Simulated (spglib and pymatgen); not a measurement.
Space group Pm-3m (No. 221); a = b = c = 3.9431 Å, α = β = γ = 90.00°

```csv
atom,site,symmetry,x,y,z
Hf,1a,m-3m,0.0000,0.0000,0.0000
Ir,3c,4/mm.m,0.0000,0.5000,0.5000
```

### Question
Do the factor-group analysis of the Γ-point phonons.

### Answer
Point group m-3m, 4 atoms in the primitive cell, 12 modes. Γ = 3T1u + T2u. Acoustic: T1u. IR active: 2T1u. Raman active: none. Silent: T2u. (Labels as in phonopy's character tables, standard setting.)

Coordinates from mp-2126 of the Materials Project (computed, not measured). Analysis: spglib and pymatgen, 0.01 Å.
